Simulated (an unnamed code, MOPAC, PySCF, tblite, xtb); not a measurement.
Potential energy surface of H2O (cation, charge +1), doublet: map of symmetric stretch and bend. Scanned: O-H bond length and H-O-H angle.

Methods: GFN2-xTB, 300 K electronic temperature (tblite); UHF/def2-SVP (PySCF); FCI/cc-pVDZ = full CI/cc-pVDZ, frozen core run with the unnamed code; UHF/cc-pVDZ (unnamed code); MP2/cc-pVDZ = MP2 on UHF/cc-pVDZ, frozen core (unnamed code); CCSD/cc-pVDZ = CCSD on UHF/cc-pVDZ, frozen core (unnamed code); CCSD(T)/cc-pVDZ = CCSD(T) on UHF/cc-pVDZ, frozen core in the unnamed code; CASSCF(7,6)/cc-pVDZ (unnamed code); MRCISD+Q/cc-pVDZ = FIC MRCISD+Q on CASSCF(7,6)/cc-pVDZ, frozen core (unnamed code); NEVPT2/cc-pVDZ = SC NEVPT2 on CASSCF(7,6)/cc-pVDZ, frozen core (unnamed code); NEVPT4(SD)/cc-pVDZ = FIC NEVPT4(SD) on CASSCF(7,6)/cc-pVDZ, frozen core (unnamed code); CCSDT/cc-pVDZ = CCSDT on UHF/cc-pVDZ, frozen core run with the unnamed code; CCSDT(Q)/cc-pVDZ = CCSDT(Q) on UHF/cc-pVDZ, frozen core run with the unnamed code; UKS-PBE/cc-pVDZ = unrestricted PBE/cc-pVDZ in the unnamed code; UKS-B3LYP/cc-pVDZ = unrestricted B3LYP/cc-pVDZ run with the unnamed code; PM3, unrestricted, heats of formation (MOPAC); PM7, unrestricted, heats of formation (MOPAC); GFN1-xTB (xtb); UKS-B3LYP/6-31G* = unrestricted B3LYP/6-31G*, spherical d (PySCF 2.14.0); UKS-LDA (SVWN5)/6-31G* = PySCF with unrestricted LDA (SVWN5)/6-31G*, spherical d; UKS-B3LYP/LANL2DZ = unrestricted B3LYP/LANL2DZ (PySCF); UKS-BP86/6-31G* = PySCF 2.14.0 with unrestricted BP86/6-31G*, spherical d.

Energies in eV at chosen points (x: O-H bond length (Å); y: H-O-H angle (°)), relative to x = 1.04, y = 112.47:

```csv
method,"(1.35, 118.98)","(1.10, 70)","(1.04, 79.07)","(0.85, 70)","(1.04, 102.42)","(1.10, 171.95)","(1.14, 112.47)"
GFN2-xTB,1.858,1.007,0.568,2.530,0.074,0.578,0.380
UHF,2.947,1.377,0.657,2.792,0.037,1.204,0.689
FCI/cc-pVDZ,2.409,1.039,0.493,2.992,-0.010,1.342,0.498
UHF/cc-pVDZ,2.912,1.329,0.625,2.762,0.024,1.280,0.680
MP2/cc-pVDZ,2.567,1.063,0.499,2.942,-0.006,1.301,0.529
CCSD/cc-pVDZ,2.464,1.067,0.505,2.981,-0.008,1.341,0.512
CCSD(T)/cc-pVDZ,2.424,1.044,0.495,2.988,-0.009,1.342,0.502
"CASSCF(7,6)/cc-pVDZ",2.323,1.010,0.475,2.994,-0.021,1.530,0.468
MRCISD+Q/cc-pVDZ,2.414,1.035,0.490,2.986,-0.011,1.356,0.499
NEVPT2/cc-pVDZ,2.375,1.018,0.480,2.997,-0.015,1.383,0.483
NEVPT4(SD)/cc-pVDZ,2.409,1.031,0.487,2.986,-0.011,1.364,0.497
CCSDT/cc-pVDZ,2.415,1.042,0.494,2.989,-0.009,1.342,0.500
CCSDT(Q)/cc-pVDZ,2.408,1.039,0.493,2.992,-0.010,1.342,0.498
UKS-PBE/cc-pVDZ,2.070,0.947,0.477,3.129,-0.010,1.166,0.385
UKS-B3LYP/cc-pVDZ,2.258,1.052,0.525,3.059,0.002,1.159,0.449
PM3,2.866,1.190,0.550,1.990,0.012,1.552,0.820
PM7,1.777,0.332,0.100,2.238,-0.101,1.591,0.222
GFN1-xTB,2.053,0.999,0.512,2.265,0.057,0.578,0.418
UKS-B3LYP/6-31G*,2.250,1.194,0.626,3.175,0.020,1.241,0.447
UKS-LDA (SVWN5)/6-31G*,2.035,1.118,0.609,3.346,0.020,1.144,0.366
UKS-B3LYP/LANL2DZ,2.056,1.434,0.886,3.805,0.099,0.828,0.388
UKS-BP86/6-31G*,2.061,1.103,0.589,3.269,0.010,1.238,0.380
```
